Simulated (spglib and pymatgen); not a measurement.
A powder of Ba3CoIr2O9 is hexagonal.

Simulated powder pattern, Cu Kα1, λ = 1.54056 Å (kinematic, ideal powder, no thermal factors, no anomalous dispersion; the 18 strongest lines at most, above 1 %, up to 2θ = 90°):

```json
[
 {"2θ (°)": "17.49", "I/Imax (%)": "10.0"},
 {"2θ (°)": "18.54", "I/Imax (%)": "33"},
 {"2θ (°)": "25.47", "I/Imax (%)": "8.5"},
 {"2θ (°)": "30.33", "I/Imax (%)": "49"},
 {"2θ (°)": "30.53", "I/Imax (%)": "100"},
 {"2θ (°)": "35.70", "I/Imax (%)": "32"},
 {"2θ (°)": "39.58", "I/Imax (%)": "9.5"},
 {"2θ (°)": "40.17", "I/Imax (%)": "8.5"},
 {"2θ (°)": "43.58", "I/Imax (%)": "28"},
 {"2θ (°)": "47.46", "I/Imax (%)": "8.6"},
 {"2θ (°)": "47.66", "I/Imax (%)": "20"},
 {"2θ (°)": "54.14", "I/Imax (%)": "19"},
 {"2θ (°)": "54.26", "I/Imax (%)": "20"},
 {"2θ (°)": "57.67", "I/Imax (%)": "18"},
 {"2θ (°)": "63.55", "I/Imax (%)": "18"},
 {"2θ (°)": "72.03", "I/Imax (%)": "8.6"},
 {"2θ (°)": "75.08", "I/Imax (%)": "8.1"},
 {"2θ (°)": "88.31", "I/Imax (%)": "11"}
]
```

Question: Assign Miller indices and find the cell.

Answer: Centring P, a = 5.8512 Å, b = 5.8512 Å, c = 14.4706 Å, α = 90.00°, β = 90.00°, γ = 120.00°. Lines: 17.49° (1 0 -1 0), 18.54° (1 0 -1 1), 25.47° (1 0 -1 3), 30.33° (1 0 -1 4), 30.53° (1 1 -2 0), 35.70° (1 0 -1 5), 39.58° (1 1 -2 4), 40.17° (2 0 -2 3), 43.58° (2 0 -2 4), 47.46° (1 0 -1 7), 47.66° (2 0 -2 5), 54.14° (2 1 -3 4), 54.26° (3 0 -3 0), 57.67° (2 1 -3 5), 63.55° (2 2 -4 0), 72.03° (3 1 -4 4), 75.08° (3 1 -4 5), 88.31° (4 1 -5 0). The structure behind the pattern has space group P6₃/mmc (No. 194); the lines alone need not fix it.

The structure is the DFT-relaxed one (GGA, GGA+U or r2SCAN) of Materials Project entry mp-1214637. (spglib and pymatgen; tolerance 0.01 Å.)
